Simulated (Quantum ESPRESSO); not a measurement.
Field gradients of LiCaH₃ from the PAW reconstruction of the field gradient on a scalar-relativistic PBE ground state (a modified build of Quantum ESPRESSO, JTH datasets). The input of pw.x:

```
&CONTROL
  calculation = 'scf'
  prefix = 'x'
  pseudo_dir = './pseudo'
  outdir = './out'
  tprnfor = .true.
/
&SYSTEM
  ibrav = 0
  nat = 10
  ntyp = 3
  ecutwfc = 60
  ecutrho = 240
  occupations = 'fixed'
  nbnd = 20
/
&ELECTRONS
  conv_thr = 1e-11
/
ATOMIC_SPECIES
Li 6.940 Li.GGA_PBE-JTH.UPF
Ca 40.078 Ca.GGA_PBE-JTH.UPF
H 1.008 H.GGA_PBE-JTH.UPF
CELL_PARAMETERS angstrom
    2.631620658217     1.519366895427     4.059588260000
   -2.631620658217     1.519366895427     4.059588260000
    0.000000000000    -3.038733790853     4.059588260000
ATOMIC_POSITIONS crystal
Li     0.000000000000     0.000000000000     0.000000000000
Li     0.500000000000     0.500000000000     0.500000000000
Ca     0.250000000000     0.250000000000     0.250000000000
Ca     0.750000000000     0.750000000000     0.750000000000
H      0.689368182500     0.810631817500     0.250000000000
H      0.310631817500     0.189368182500     0.750000000000
H      0.250000000000     0.689368182500     0.810631817500
H      0.750000000000     0.310631817500     0.189368182500
H      0.810631817500     0.250000000000     0.689368182500
H      0.189368182500     0.750000000000     0.310631817500
K_POINTS automatic
5 5 5 0 0 0
```
The cell was made here from a computed Materials Project entry: strained by -2 % along the unique axis and by +1 % across it, atoms relaxed (PBE without dispersion, pw.x of Quantum ESPRESSO, symmetry kept). The parent is LiCaH3 in R-3c; whether this form has been observed was not checked. Stability against distortions was not tested.

Vzz is the sum of three terms, each taken along its main axis: the smooth valence density, the ions (nucleus and frozen core) with the augmentation charges of all other spheres, and the all-electron minus smooth density in the atom's own sphere. The split hangs on the datasets.  Cores are frozen. Ca had no test against all-electron runs.

```json
[
 {"site": "Ca (atoms 3, 4)", "smooth valence density": "0.002", "ions and other spheres": "-0.003", "own sphere": "___", "Vzz (a.u.)": "___"}
]
```

Q: Fill in the missing entries.

A: 
- Ca (atoms 3, 4), own sphere: 0.069
- Ca (atoms 3, 4), Vzz (a.u.): 0.068
